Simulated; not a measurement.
A set of cells, compared by their volume per atom.

Cell A: SiP2 (Pbam), 24 atoms in the cell; this is a cell whose start was taken from, or built on, an entry of a structure database, and that this text hasn't matched to a measured one, k-point mesh 10×4×3 on the run's own vectors.
```
P2Si
1.0
    0.00000     0.00000     3.44277
    9.46426     0.00000     0.00000
    0.00000    13.90029     0.00000
Si P
8 16
Direct
  0.00000   0.58383   0.86094
  0.00000   0.41617   0.13906
  0.00000   0.08383   0.63906
  0.00000   0.91617   0.36094
  0.50000   0.79949   0.73406
  0.50000   0.20051   0.26594
  0.50000   0.29949   0.76594
  0.50000   0.70051   0.23406
  0.00000   0.65055   0.70618
  0.00000   0.34945   0.29382
  0.00000   0.15055   0.79382
  0.00000   0.84945   0.20618
  0.00000   0.77655   0.95829
  0.00000   0.22345   0.04171
  0.00000   0.27655   0.54171
  0.00000   0.72345   0.45829
  0.50000   0.89514   0.88869
  0.50000   0.10486   0.11131
  0.50000   0.39514   0.61131
  0.50000   0.60486   0.38869
  0.50000   0.94090   0.60242
  0.50000   0.05910   0.39758
  0.50000   0.44090   0.89758
  0.50000   0.55910   0.10242
```

Cell B: SiP2 (Pa-3), 12 atoms in the cell, k-point mesh 6×6×6 on the run's own vectors.
```
P2Si
1.0
    5.66856     0.00000     0.00000
    0.00000     5.66856     0.00000
    0.00000     0.00000     5.66856
Si P
4 8
Direct
  0.00000   0.50000   0.50000
  0.50000   0.50000   0.00000
  0.50000   0.00000   0.50000
  0.00000   0.00000   0.00000
  0.60985   0.60985   0.60985
  0.39015   0.39015   0.39015
  0.89015   0.39015   0.10985
  0.10985   0.60985   0.89015
  0.10985   0.89015   0.39015
  0.89015   0.10985   0.60985
  0.39015   0.10985   0.89015
  0.60985   0.89015   0.10985
```

Computed with an electronic-structure code (plane waves, PAW), the program's default PAW set. Each column's cells are at rest at that level. No structure search was made; lower ones may exist. Larger cells are relaxed from a start prepared with the learned potential CHGNet, on a coarser mesh till forces fall under 0.03 eV/Å, which some starts already meet. The meshes named are those of the closing points.

Values (Å³):

```tsv
cell	PBE+D3(BJ)	r2SCAN+D4 (own geometry)
A	18.87	20.67
B	15.18	15.45
```

With PBE+D3(BJ) the value of A exceeds that of B by 3.69 Å³. With r2SCAN+D4 (own geometry) the value of A exceeds that of B by 5.22 Å³.

The program is an electronic-structure code.
